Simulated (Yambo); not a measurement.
Yambo run on Pb2GeTeSe2 (space group P3m1, No. 156). The wavefunctions are PBE (stringent potentials; pw.x of Quantum ESPRESSO, ONCV potentials, no spin-orbit coupling) ones on a 3×3×1 mesh (69 occupied bands); a = 4.2509 Å, b = 4.2509 Å, c = 10.6093 Å, α = 90.00°, β = 90.00°, γ = 120.00°.

Yambo input:

```
rim_cut
HF_and_locXC
RandQpts= 1000000
RandGvec= 1 Ry
EXXRLvcs= 124 Ry
VXCRLvcs= 496 Ry
% QPkrange
 1 | 1 | 69 | 70 |
 3 | 3 | 69 | 70 |
%
```

k points by index: 1 = Γ, 3 = K.

The o-*.hf file then holds:

```
#    K-point    Band    Eo [eV]    Ehf [eV]    Vxc [eV]    Vnlxc [eV]
#
    1    69    0.000000    -0.762764    -13.66161    -14.42437
    1    70    1.626041    4.830953    -12.23629    -9.031380
    3    69    -1.159944    -2.406616    -12.05813    -13.30480
    3    70    2.953687    6.640509    -12.57527    -8.888447
```
Exchange alone, without screening.

Geometry relaxed with PBEsol.

The structure is a Materials Project entry; no match was found in the copy of COD used, and its stability was not checked.
